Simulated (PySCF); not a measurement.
PySCF input (B3PW91/6-31G* (5d)):

```python
from pyscf import gto, dft

mol = gto.M(
    atom='''
    O    -0.85177100   -0.26287000   -1.11410600
    O    -0.78317200   -0.24781200    0.26779000
    N     0.38790200    0.11808400    0.85166700
    O     1.29552900    0.40735900    0.10110800
    ''',
    basis='6-31g*',
    charge=-1,
    spin=0,
    verbose=4,
)

mf = dft.RKS(mol, xc='b3pw91')
mf.grids.level = 3
mf.conv_tol = 1e-9
mf.max_cycle = 100
mf.max_memory = 1500
mf.kernel()
if not mf.converged:
    mf = mf.newton()
    mf.kernel(mf.make_rdm1())
mf.dip_moment()
```

Output:

```
PySCF version 2.14.0

[INPUT] verbose = 4
[INPUT] num. atoms = 4
[INPUT] num. electrons = 32
[INPUT] charge = -1
[INPUT] spin (= nelec alpha-beta = 2S) = 0
[INPUT] symmetry False subgroup None
[INPUT] Mole.unit = angstrom
[INPUT] Symbol           X                Y                Z      unit          X                Y                Z       unit  Magmom
[INPUT]  1 O     -0.851771000000  -0.262870000000  -1.114106000000 AA   -1.609613910847  -0.496752306364  -2.105355213735 Bohr   0.0
[INPUT]  2 O     -0.783172000000  -0.247812000000   0.267790000000 AA   -1.479980588428  -0.468296810381   0.506049758897 Bohr   0.0
[INPUT]  3 N      0.387902000000   0.118084000000   0.851667000000 AA    0.733028543171   0.223146419693   1.609417379330 Bohr   0.0
[INPUT]  4 O      1.295529000000   0.407359000000   0.101108000000 AA    2.448194996432   0.769796944377   0.191066429003 Bohr   0.0

nuclear repulsion = 112.044266855638
number of shells = 24
number of NR pGTOs = 108
number of NR cGTOs = 56
basis = 6-31g*
ecp = {}

******** <class 'pyscf.dft.rks.RKS'> ********
method = RKS
initial guess = minao
damping factor = 0
level_shift factor = 0
DIIS = <class 'pyscf.scf.diis.CDIIS'>
diis_start_cycle = 1
diis_space = 8
diis_damp = 0
SCF conv_tol = 1e-09
SCF conv_tol_grad = None
SCF max_cycles = 100
direct_scf = True
direct_scf_tol = 1e-13
XC library pyscf.dft.libxc version 7.1.2
    S. Lehtola, C. Steigemann, M. J. T. Oliveira, and M. A. L. Marques,  SoftwareX 7, 1–5 (2018)
XC functionals = b3pw91
    A. D. Becke,  J. Chem. Phys. 98, 5648 (1993)
radial grids:
    Treutler-Ahlrichs [JCP 102, 346 (1995); DOI:10.1063/1.469408] (M4) radial grids

becke partition: Becke, JCP 88, 2547 (1988); DOI:10.1063/1.454033
pruning grids: <function nwchem_prune>
grids dens level: 3
symmetrized grids: False
atomic radii adjust function: <function treutler_atomic_radii_adjust>
small_rho_cutoff = 0
Set gradient conv threshold to 3.16228e-05
Initial guess from minao.
tot grids = 56152
init E= -280.531867483234
  HOMO = -0.295318598246999  LUMO = -0.115301788054534  gap/eV = 4.89851
cycle= 1 E= -279.869698269319  delta_E= 0.662  |g|= 1.15  |ddm|=  2.6
  HOMO = 0.212404187268794  LUMO = 0.286784560625099  gap/eV = 2.02399
cycle= 2 E= -276.654363357758  delta_E= 3.22  |g|= 3.76  |ddm|= 3.75
  HOMO = 0.0782356985070014  LUMO = 0.239102164900404  gap/eV = 4.37740
cycle= 3 E= -279.960470718551  delta_E= -3.31  |g|= 0.911  |ddm|= 3.39
  HOMO = 0.0723484186855968  LUMO = 0.185806555932122  gap/eV = 3.08735
cycle= 4 E= -280.033573910954  delta_E= -0.0731  |g|= 0.673  |ddm|= 1.28
  HOMO = 0.0338810710865873  LUMO = 0.178843266074292  gap/eV = 3.94462
cycle= 5 E= -280.123958749386  delta_E= -0.0904  |g|= 0.248  |ddm|= 0.701
  HOMO = 0.0323857754098387  LUMO = 0.179557942379695  gap/eV = 4.00476
cycle= 6 E= -280.134670002932  delta_E= -0.0107  |g|= 0.0646  |ddm|= 0.206
  HOMO = 0.0347383921202273  LUMO = 0.186850694935941  gap/eV = 4.13919
cycle= 7 E= -280.135547421999  delta_E= -0.000877  |g|= 0.0117  |ddm|= 0.0523
  HOMO = 0.0326554914901043  LUMO = 0.185266674140663  gap/eV = 4.15276
cycle= 8 E= -280.135576379546  delta_E= -2.9e-05  |g|= 0.00177  |ddm|= 0.0108
  HOMO = 0.0328021244092018  LUMO = 0.185303996495507  gap/eV = 4.14979
cycle= 9 E= -280.135576958578  delta_E= -5.79e-07  |g|= 0.000819  |ddm|= 0.00122
  HOMO = 0.0328550444160305  LUMO = 0.185265331732452  gap/eV = 4.14730
cycle= 10 E= -280.135577117146  delta_E= -1.59e-07  |g|= 7.61e-05  |ddm|= 0.000771
  HOMO = 0.0328524709008815  LUMO = 0.18527206237522  gap/eV = 4.14755
cycle= 11 E= -280.135577118638  delta_E= -1.49e-09  |g|= 1.32e-05  |ddm|= 0.00011
  HOMO = 0.0328515529025788  LUMO = 0.185272265154133  gap/eV = 4.14758
cycle= 12 E= -280.135577118665  delta_E= -2.65e-11  |g|= 5.88e-06  |ddm|= 1.24e-05
  HOMO = 0.0328522570160734  LUMO = 0.185272344974296  gap/eV = 4.14756
Extra cycle  E= -280.135577118639  delta_E= 2.55e-11  |g|= 1.3e-05  |ddm|= 1.16e-05
converged SCF energy = -280.135577118639

WARN: System has nonzero charge -1; the dipole moment is origin-dependent.
Location of origin: [0. 0. 0.]

Dipole moment(X, Y, Z, Debye):  0.42437,  0.12539,  1.73339
```

The dipole moment of an ion depends on the origin.

The geometry given is a B3LYP-D3(BJ)/def2-TZVP minimum.
